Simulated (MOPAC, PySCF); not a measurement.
Isomers of CH7B2N. Gas-phase values, no solvent. One relaxed conformer stands for each flexible species; it need not be the lowest. Strings in code marks are SMILES.

Quantity: electronic energy of isomers of CH7B2N relative to `BNBC` (B–N–B–C torsion 180°), in kJ/mol. Semi-empirical values (MOPAC) are differences of heats of formation.

Level 1: B3LYP/3-21G // B3LYP-D3(BJ)/def2-TZVP (PySCF)
Level 2: B3LYP/6-31G* // B3LYP-D3(BJ)/def2-TZVP (PySCF)
Level 3: HF/3-21G // B3LYP-D3(BJ)/def2-TZVP (PySCF)
Level 4: PM7 // B3LYP-D3(BJ)/def2-TZVP (MOPAC)

```json
[
 {"species": "`BCNB`", "level 1": "196.8", "level 2": "180.2", "level 3": "210.7", "level 4": "156.5"},
 {"species": "`CBBN` (C–B–B–N torsion 93°)", "level 1": "143.2", "level 2": "144.7", "level 3": "151.1", "level 4": "102.4"},
 {"species": "`BCBN`", "level 1": "111.3", "level 2": "108.2", "level 3": "114.8", "level 4": "85.6"},
 {"species": "`BBCN`", "level 1": "397.3", "level 2": "359.6", "level 3": "403.4", "level 4": "299.9"},
 {"species": "`BB(C)N`", "level 1": "149.6", "level 2": "153.8", "level 3": "151.3", "level 4": "117.0"}
]
```
